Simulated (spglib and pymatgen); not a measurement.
**V(CrTe2)2: a form to analyse**

```yaml
crystal:
  lattice:
    - [6.99108, -2.00296, 0.00000]
    - [6.99108, 2.00296, 0.00000]
    - [-3.35728, 0.00000, 6.13169]
  atoms:
    - { symbol: V, position: [0.00000, 0.00000, 0.00000] }
    - { symbol: Cr, position: [0.74044, 0.74044, 0.72308] }
    - { symbol: Cr, position: [0.25956, 0.25956, 0.27692] }
    - { symbol: Te, position: [0.87963, 0.87963, 0.54870] }
    - { symbol: Te, position: [0.12037, 0.12037, 0.45130] }
    - { symbol: Te, position: [0.63132, 0.63132, 0.97057] }
    - { symbol: Te, position: [0.36868, 0.36868, 0.02943] }
```

Problem. Give the reciprocal lattice vectors (with 2π) and the volume of the Brillouin zone.

Solution. rows in 1/Å:
```
 0.4494  -1.5685   0.2460
 0.4494   1.5685   0.2460
 0.0000   0.0000   1.0247
```

Zone volume 1.444 Å⁻³.

Problem. Reduce the Γ-centred 12×12×7 Monkhorst–Pack mesh by symmetry and time reversal: how many points are left?

Solution. 277 of 1008.

The structure is the DFT-relaxed one (GGA, GGA+U or r2SCAN) of Materials Project entry mp-1025344. (spglib and pymatgen; tolerance 0.01 Å.)
